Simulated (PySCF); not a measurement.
Gas-phase reaction: 4 SnCl2 + 3 H2 = 2 SnH3Cl + 2 SnCl3

Energies from PySCF, thermal terms from the rigid-rotor harmonic-oscillator model, ideal gas at 1 bar. † marks an energy on the PBE0/def2-TZVP geometry and frequencies; other levels use their own. MP2 and CCSD(T) freeze the core. Open shells (unrestricted): SnCl3 (multiplicity 2); the rest are closed-shell singlets. Sn: scalar-relativistic def2 core potential, no spin-orbit coupling. SnH3Cl, SnCl3: computed as isolated molecules; such fragments, hydroxides, amides, oligomers or adducts are transient or little studied in the gas. MP2 isn't extrapolated to the basis-set limit. CCSD(T) isn't extrapolated to the basis-set limit.

```json
[
 {"level": "CCSD(T)/def2-SVP†", "ΔH°(298 K), kJ": "215"},
 {"level": "HF/def2-TZVP†", "ΔH°(298 K), kJ": "…"},
 {"level": "M06-2X/def2-TZVP†", "ΔH°(298 K), kJ": "…"},
 {"level": "MP2/def2-SVP†", "ΔH°(298 K), kJ": "196"},
 {"level": "MP2/def2-TZVPP†", "ΔH°(298 K), kJ": "…"},
 {"level": "PBE/def2-SVP", "ΔH°(298 K), kJ": "…"},
 {"level": "PBE0/def2-QZVP†", "ΔH°(298 K), kJ": "254"},
 {"level": "LDA/def2-TZVP†", "ΔH°(298 K), kJ": "210"}
]
```

### Question
Fill in the missing entries.

### Answer

- HF/def2-TZVP†, ΔH°(298 K), kJ: 187
- M06-2X/def2-TZVP†, ΔH°(298 K), kJ: 249
- MP2/def2-TZVPP†, ΔH°(298 K), kJ: 302
- PBE/def2-SVP, ΔH°(298 K), kJ: 282
